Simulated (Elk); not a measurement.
**Magnetic state of MgCr3N from several starts**

Aim: find out whether MgCr3N carries moments, and which collinear order costs least.

Main program and level: Elk 11.2.3 (patched build); PBE; all-electron APW+lo, Dirac cores, scalar-relativistic bands.

This is a report of a sequence of runs, with most program output left out.

## (1) Set-up

Symmetry: Pm-3m, No. 221, cubic system. The conventional cell has a = 4.014 Å, b = 4.014 Å, c = 4.014 Å, α = 90.00°, β = 90.00°, γ = 90.00°. Mg has 12 Cr at 2.84 Å nearest. Nearest to Cr lie 2 N at 2.01 Å. N has 6 Cr at 2.01 Å nearest. invented: MgNi3C (Pm-3m) with N for C, Cr for Ni. Farther neighbours and most contacts between anions are not listed.

As a file:

```cif
data_structure
_symmetry_space_group_name_H-M 'P 1'
_symmetry_Int_Tables_number 1
_cell_length_a 4.0138
_cell_length_b 4.0138
_cell_length_c 4.0138
_cell_angle_alpha 90.000
_cell_angle_beta 90.000
_cell_angle_gamma 90.000
_cell_volume 64.66
loop_
_atom_site_label
_atom_site_type_symbol
_atom_site_fract_x
_atom_site_fract_y
_atom_site_fract_z
_atom_site_occupancy
Mg1 Mg 0.00000 0.00000 0.00000 1
Cr2 Cr 0.00000 0.50000 0.50000 1
Cr3 Cr 0.50000 0.00000 0.50000 1
Cr4 Cr 0.50000 0.50000 0.00000 1
N5 N 0.50000 0.50000 0.50000 1
```

The cell is a made-up one and need not be a known phase.

## (2) Run 1 (ferro +++)

Parallel moments need no larger cell; this start tests for a ferromagnetic state only.

The last three numbers of an atom's line are a seed field in its sphere. It points against the wanted moment and shrinks by the factor reducebf each loop.

elk.in reads:

```
tasks
  0
  33
  73

xctype
  20

rgkmax
  8.0

nempty
  12

swidth
  0.002

reducebf
  0.5

epsengy
  1e-05

maxscl
  100

lmaxi
  3

spincore
  .true.

spinpol
  .true.

sppath
  './'

avec
  7.58490335053 0.00000000000 0.00000000000
  0.00000000000 7.58490335053 0.00000000000
  0.00000000000 0.00000000000 7.58490335053

atoms
  3
  'Mg.in'
  1
  0.0000000000 0.0000000000 0.0000000000   0.000000 0.000000 0.000000
  'Cr.in'
  3
  0.0000000000 0.5000000000 0.5000000000   0.000000 0.000000 -0.125000
  0.5000000000 0.0000000000 0.5000000000   0.000000 0.000000 -0.125000
  0.5000000000 0.5000000000 0.0000000000   0.000000 0.000000 -0.125000
  'N.in'
  1
  0.5000000000 0.5000000000 0.5000000000   0.000000 0.000000 0.000000

ngridk
  6 6 6

plot3d
  0 0 0
  1 0 0
  0 1 0
  0 0 1
  21 21 21
```

Started as:

```console
$ OMP_NUM_THREADS=4 elk
```

The job ended after 2.6 min (4 threads of Arm Neoverse V2, shared host; peak memory 0.41 GiB; 10 min of CPU time).

Spin moment in the muffin-tin sphere by atom:

| atom | spin moment in the muffin-tin sphere (μB) |
| --- | --- |
| Mg1 | -0.04 |
| Cr2 | 1.78 |
| Cr3 | 1.78 |
| Cr4 | 1.78 |
| N5 | -0.12 |

This step gave:

```yaml
density_of_states_at_the_fermi_level: 4.519 states/eV/cell
moment_between_the_spheres: 0.5067 μB
magnetization: 5.694 μB
final_state: ferromagnetic
```

After 27 cycles the largest moment stands at 1.78 μB.

## (3) Start 2: ferri ++-

Another pattern of signs weighs the neighbour shells otherwise.

elk.in, as its differences from that of step 2:

```diff
@@ -2,4 +2,2 @@
   0
-  33
-  73
 
@@ -52,3 +50,3 @@
   0.5000000000 0.0000000000 0.5000000000   0.000000 0.000000 -0.125000
-  0.5000000000 0.5000000000 0.0000000000   0.000000 0.000000 -0.125000
+  0.5000000000 0.5000000000 0.0000000000   0.000000 0.000000 0.125000
   'N.in'
@@ -59,8 +57 @@
   6 6 6
-
-plot3d
-  0 0 0
-  1 0 0
-  0 1 0
-  0 0 1
-  21 21 21
```

Started as:

```console
$ OMP_NUM_THREADS=4 elk
```

Elapsed: 7.3 min, on 4 threads; peak memory 0.43 GiB; 28 min of CPU time.

Spin moment in the muffin-tin sphere by atom:

| atom | spin moment in the muffin-tin sphere (μB) |
| --- | --- |
| Mg1 | -0.02 |
| Cr2 | 1.98 |
| Cr3 | 1.98 |
| Cr4 | -2.21 |
| N5 | -0.04 |

Numbers from this step:

* density of states at the Fermi level: 3.397 states/eV/cell
* moment between the spheres: 0.1451 μB
* magnetization: 1.853 μB
* final state: ferrimagnetic

It lies 120 meV a seeded atom under the first start, and its largest moment is 2.21 μB against 1.78 μB.

## (4) Start 3: no spin polarisation

This run holds no moments, which gives a state to set the others against.

elk.in reads:

```
tasks
  0

xctype
  20

rgkmax
  8.0

nempty
  12

swidth
  0.002

epsengy
  1e-05

maxscl
  100

lmaxi
  3

spincore
  .true.

sppath
  './'

avec
  7.58490335053 0.00000000000 0.00000000000
  0.00000000000 7.58490335053 0.00000000000
  0.00000000000 0.00000000000 7.58490335053

atoms
  3
  'Mg.in'
  1
  0.0000000000 0.0000000000 0.0000000000   0.000000 0.000000 0.000000
  'Cr.in'
  3
  0.0000000000 0.5000000000 0.5000000000   0.000000 0.000000 0.000000
  0.5000000000 0.0000000000 0.5000000000   0.000000 0.000000 0.000000
  0.5000000000 0.5000000000 0.0000000000   0.000000 0.000000 0.000000
  'N.in'
  1
  0.5000000000 0.5000000000 0.5000000000   0.000000 0.000000 0.000000

ngridk
  6 6 6
```

Started as:

```console
$ OMP_NUM_THREADS=4 elk
```

Elapsed: 2 min, on 4 threads; peak memory 0.42 GiB; 7.7 min of CPU time.

The spin moment in the muffin-tin sphere vanishes on all atoms.

This step gave:

* final state: non-magnetic

It lies 24.1 meV a seeded atom over the first start.

## (5) The states side by side

These are free energies at a smearing of 0.0544 eV, so its entropy term is in the differences. They are divided by the number of seeded atoms, so that cells of unlike size compare.

Orders:

| start | final state | typed order kept | energy over the lowest (meV a seeded atom) | largest sphere moment (μB) | net moment (μB a primitive cell) | DOS at the Fermi level (states/eV a primitive cell) | mesh matched | CPU time (s) |
| --- | --- | --- | --- | --- | --- | --- | --- | --- |
| ferro +++ | ferromagnetic | yes | 119.7 | 1.781 | 5.694 | 4.519 | yes | 610.3 |
| ferri ++- | ferrimagnetic | yes | 0 | 2.206 | 1.853 | 3.397 | yes | 1695 |
| no spin polarisation | non-magnetic | - | 143.8 | 0 | 0 | 5.381 | yes | 459 |

## (6) Outcome

| Item | Value |
| --- | --- |
| lowest state found | ferrimagnetic (typed ferri ++-) |
| largest site moment | 2.21 μB |
| next state | ferromagnetic, 120 meV a seeded atom higher |
| energy gained by spin polarisation | 144 meV a seeded atom |

The lowest state found is ferrimagnetic, reached from the start ferri ++-, with moments up to 2.21 μB. The next state costs 120 meV a seeded atom. Only 3 starts are shown; other collinear patterns, canted and longer-period orders are not. With a GGA and lmaxo under 10 this build's totals carry angular errors that reach some ten meV an atom in oxides, so smaller differences are in doubt.

[Logs and program files are shortened in this print: banners, set-up blocks, solver, clock and traceback lines can be left out without a mark of their own.]

[Logs are printed without paths, hosts, clocks, repeated set-up lines and the standing remarks that a program may print on its own settings, such as how far it seeks lower states.]

[Hosts, paths, dates, database ids (printed as entryN), source tags and the programs' standing remarks are cut or masked in the printed files.]

[Where a cell is said to come from a database of computed structures, the database is the Materials Project.]
